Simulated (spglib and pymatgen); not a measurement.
## TmSeF: a form to analyse

This cell was written in a non-standard basis with a shifted origin.

```
TmSeF
1.0
   -7.31676   -16.42298    -0.40545
   12.40155    12.62320     3.20473
    1.89713    -1.41344     3.23207
F Se Tm
4 4 4
Direct
  0.59414   0.34268   0.30194
  0.26081   0.50935   0.80194
  0.92748   0.67601   0.30194
  0.92748   0.17601   0.80194
  0.59414   0.68212   0.96250
  0.59414   0.00324   0.64138
  0.26081   0.16991   0.14138
  0.26081   0.84879   0.46250
  0.92748   0.42601   0.55194
  0.26081   0.00935   0.30194
  0.92748   0.92601   0.05194
  0.59414   0.84268   0.80194
```

Task: What is the symmetry of this crystal? Give space group, standard cell and sites.

Result: Hexagonal, point group 6/mmm, Pearson symbol hP12; the primitive cell holds 12 atoms. Sites, in one of the equivalent choices of origin:

Space group P6₃/mmc (No. 194); a = b = 4.0054 Å, c = 17.5320 Å, α = β = 90.00°, γ = 120.00°

| atom | site | symmetry | x | y | z |
|---|---|---|---|---|---|
| Tm | 2c | -6m2 | 0.3333 | 0.6667 | 0.2500 |
| Tm | 2a | -3m. | 0.0000 | 0.0000 | 0.0000 |
| Se | 4f | 3m. | 0.3333 | 0.6667 | 0.0894 |
| F | 2d | -6m2 | 0.6667 | 0.3333 | 0.2500 |
| F | 2b | -6m2 | 0.0000 | 0.0000 | 0.2500 |

Coordinates from mp-1207668 of the Materials Project (computed, not measured). (spglib and pymatgen; tolerance 0.01 Å.)
